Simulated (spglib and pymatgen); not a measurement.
## Ta3FeS6: one structure

```yaml
crystal:
  lattice:
    - [5.74437, 0.00000, 0.00000]
    - [-2.87218, 4.97477, 0.00000]
    - [0.00000, 0.00000, 11.85114]
  atoms:
    - { symbol: Ta, position: [0.00000, 0.00000, 0.00000] }
    - { symbol: Ta, position: [0.00000, 0.00000, 0.50000] }
    - { symbol: Ta, position: [0.66667, 0.33333, 0.00471] }
    - { symbol: Ta, position: [0.33333, 0.66667, 0.50471] }
    - { symbol: Ta, position: [0.66667, 0.33333, 0.49529] }
    - { symbol: Ta, position: [0.33333, 0.66667, 0.99529] }
    - { symbol: Fe, position: [0.66667, 0.33333, 0.75000] }
    - { symbol: Fe, position: [0.33333, 0.66667, 0.25000] }
    - { symbol: S, position: [0.33651, 0.00512, 0.63218] }
    - { symbol: S, position: [0.33139, 0.33651, 0.13218] }
    - { symbol: S, position: [0.99488, 0.33139, 0.63218] }
    - { symbol: S, position: [0.66349, 0.99488, 0.13218] }
    - { symbol: S, position: [0.66861, 0.66349, 0.63218] }
    - { symbol: S, position: [0.00512, 0.66861, 0.13218] }
    - { symbol: S, position: [0.99488, 0.66349, 0.86782] }
    - { symbol: S, position: [0.66349, 0.66861, 0.36782] }
    - { symbol: S, position: [0.66861, 0.00512, 0.86782] }
    - { symbol: S, position: [0.00512, 0.33651, 0.36782] }
    - { symbol: S, position: [0.33651, 0.33139, 0.86782] }
    - { symbol: S, position: [0.33139, 0.99488, 0.36782] }
```

Convert this structure to an XYZ file.


```xyz
20
Lattice="5.7444 0.0000 0.0000 -2.8722 4.9748 0.0000 0.0000 0.0000 11.8511" Properties=species:S:1:pos:R:3 pbc="T T T"
Ta     0.0000     0.0000     0.0000
Ta     0.0000     0.0000     5.9256
Ta     2.8722     1.6583     0.0558
Ta     0.0000     3.3165     5.9814
Ta     2.8722     1.6583     5.8698
Ta     0.0000     3.3165    11.7953
Fe     2.8722     1.6583     8.8884
Fe     0.0000     3.3165     2.9628
S      1.9183     0.0255     7.4921
S      0.9371     1.6741     1.5665
S      4.7631     1.6486     7.4921
S      0.9538     4.9493     1.5665
S      1.9351     3.3007     7.4921
S     -1.8910     3.3262     1.5665
S      3.8093     3.3007    10.2847
S      1.8910     3.3262     4.3591
S      3.8260     0.0255    10.2847
S     -0.9371     1.6741     4.3591
S      0.9812     1.6486    10.2847
S     -0.9538     4.9493     4.3591
```

Coordinates from mp-1189616 of the Materials Project (computed, not measured). (spglib and pymatgen; tolerance 0.01 Å.)
